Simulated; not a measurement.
**Refining one setting for BaSrO2 (P4/mmm, 4 atoms in the cell)**

```yaml
crystal:
  lattice:
    - [3.84762, 0.00000, 0.00000]
    - [0.00000, 3.84762, 0.00000]
    - [0.00000, 0.00000, 5.43594]
  atoms:
    - { symbol: Ba, position: [0.50000, 0.50000, 0.50000] }
    - { symbol: Sr, position: [0.00000, 0.00000, 0.00000] }
    - { symbol: O, position: [0.50000, 0.50000, 0.00000] }
    - { symbol: O, position: [0.00000, 0.00000, 0.50000] }
```

Computed with PBE0, default PAW files made with PBE (plane waves).

The starting cell comes from a database of computed structures (which also holds hypothetical and non-ambient phases and stackings), without a prior relaxation at this level. Its lattice was rescaled by a random factor within 2.5 % of one. In the base run, with a pressure of about -3 GPa the cell is away from its equilibrium volume at this level. The program's pressure includes its estimate of the finite-basis (Pulay) stress. Another mesh or the band path of this cell gives a smaller gap, so this value is not converged in the mesh.

Held fixed: basis.ecutwfc = 30.9 Ry; hamiltonian.xc = pbe0; hamiltonian.pseudopotentials = {kind: paw} (the program's default PAW files); scf.occupations.method = fixed.

ΔF is the free energy per atom less that of the last row (6 6 4).

| kpoints.mp_grid.grid | ΔF (meV/atom) | pressure (GPa) | gap on the mesh (eV) | k-points |
|---|---|---|---|---|
| 3 3 3 | 4.0 | -3.21 | 4.582 | 6 |
| 4 4 3 | 1.21 | -3.24 | 4.431 | 12 |
| 5 5 3 | 0.98 | -3.25 | 4.492 | 12 |
| 5 5 4 | 0.03 | -3.27 | 4.492 | 18 |
| 6 6 4 | 0.00 | -3.27 | 4.431 | 30 |

Energy within 0.5 meV/atom of the last row: from kpoints.mp_grid.grid = 5 5 4 on; the one before it is off by 0.98 meV/atom. Only the last setting checks this, so the series should go further.

Gaps are taken between levels on the mesh.

Keys are those of the program.
